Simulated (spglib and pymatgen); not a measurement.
An unreduced description of a crystal follows.

```cif
data_Fe12Ho8Si20
_chemical_formula_sum 'Fe12 Ho8 Si20'
_space_group_name_H-M_alt 'P 1'
_space_group_IT_number 1
_cell_length_a 15.53789
_cell_length_b 11.64387
_cell_length_c 5.45282
_cell_angle_alpha 62.076
_cell_angle_beta 69.455
_cell_angle_gamma 114.879
loop_
_space_group_symop_operation_xyz
  'x, y, z'
loop_
_atom_site_label
_atom_site_type_symbol
_atom_site_fract_x
_atom_site_fract_y
_atom_site_fract_z
_atom_site_occupancy
Fe1 Fe 0.23807 0.66441 0.90396 1
Fe2 Fe 0.00747 0.66441 0.63456 1
Fe3 Fe 0.21627 0.37321 0.21696 1
Fe4 Fe 0.50747 0.91201 0.38696 1
Fe5 Fe 0.98567 0.91201 0.40876 1
Fe6 Fe 0.36187 0.14261 0.05196 1
Fe7 Fe 0.86187 0.14261 0.05196 1
Fe8 Fe 0.48567 0.62081 0.69996 1
Fe9 Fe 0.71627 0.62081 0.96936 1
Fe10 Fe 0.36187 0.14261 0.55196 1
Fe11 Fe 0.86187 0.14261 0.55196 1
Fe12 Fe 0.73807 0.37321 0.19516 1
Ho1 Ho 0.12467 0.47461 0.70716 1
Ho2 Ho 0.62467 0.33621 0.84556 1
Ho3 Ho 0.09907 0.94901 0.75836 1
Ho4 Ho 0.29267 0.33621 0.67756 1
Ho5 Ho 0.59907 0.81061 0.89676 1
Ho6 Ho 0.79267 0.81061 0.20316 1
Ho7 Ho 0.43107 0.94901 0.92636 1
Ho8 Ho 0.93107 0.47461 0.40076 1
Si1 Si 0.36187 0.64261 0.57226 1
Si2 Si 0.03907 0.14261 0.37476 1
Si3 Si 0.36187 0.64261 0.03166 1
Si4 Si 0.68467 0.14261 0.72916 1
Si5 Si 0.34107 0.30061 0.16476 1
Si6 Si 0.84107 0.94301 0.52236 1
Si7 Si 0.18307 0.98461 0.13876 1
Si8 Si 0.68307 0.94301 0.18036 1
Si9 Si 0.53907 0.49701 0.52036 1
Si10 Si 0.03907 0.14261 0.87476 1
Si11 Si 0.53907 0.49701 0.02036 1
Si12 Si 0.68467 0.14261 0.22916 1
Si13 Si 0.18467 0.78821 0.08356 1
Si14 Si 0.86187 0.64261 0.57226 1
Si15 Si 0.38267 0.98461 0.43916 1
Si16 Si 0.88267 0.34221 0.08156 1
Si17 Si 0.18467 0.78821 0.58356 1
Si18 Si 0.54067 0.30061 0.46516 1
Si19 Si 0.86187 0.64261 0.03166 1
Si20 Si 0.04067 0.34221 0.42356 1
```

Question: Find the space group, the conventional cell and the occupied Wyckoff positions.

Answer: Tetragonal, point group 4/mmm, Pearson symbol tP40; the primitive cell holds 40 atoms. Sites, in one of the equivalent choices of origin:

Space group P4/mnc (No. 128); a = b = 10.288 Å, c = 5.453 Å, α = β = γ = 90.00°

```csv
atom,site,symmetry,x,y,z
Ho,8h,m..,0.2628,0.4308,0.0000
Fe,8h,m..,0.1456,0.1238,0.0000
Fe,4d,2.22,0.0000,0.5000,0.2500
Si,8g,..2,0.3228,0.1772,0.2500
Si,4e,4..,0.0000,0.0000,0.2297
Si,8h,m..,0.0208,0.3212,0.0000
```

Coordinates from mp-1200585 of the Materials Project (computed, not measured). Worked out with spglib and pymatgen to 0.01 Å.
